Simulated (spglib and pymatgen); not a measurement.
```cif
data_La16Sb12
_chemical_formula_sum 'La16 Sb12'
_space_group_name_H-M_alt 'I-43d'
_space_group_IT_number 220
_space_group_name_Hall 'I -4bd 2c 3'
_cell_length_a 9.72052
_cell_length_b 9.72052
_cell_length_c 9.72052
_cell_angle_alpha 90.000
_cell_angle_beta 90.000
_cell_angle_gamma 90.000
loop_
_atom_site_label
_atom_site_type_symbol
_atom_site_symmetry_multiplicity
_atom_site_Wyckoff_symbol
_atom_site_fract_x
_atom_site_fract_y
_atom_site_fract_z
_atom_site_occupancy
La1 La 16 c 0.07035 0.07035 0.07035 1
Sb1 Sb 12 a 0.00000 0.25000 0.37500 1
```

How many optical modes are there at Γ, of which symmetry, and which show in IR and Raman spectra?

Point group -43m, 14 atoms in the primitive cell, 42 modes. Γ = A1 + 2A2 + 3E + 5T1 + 6T2. Acoustic: T2. IR active: 5T2. Raman active: A1 + 3E + 5T2. Silent: 2A2 + 5T1. (Labels as in phonopy's character tables, standard setting.)

Coordinates from mp-1223 of the Materials Project (computed, not measured). (spglib and pymatgen; tolerance 0.01 Å.)
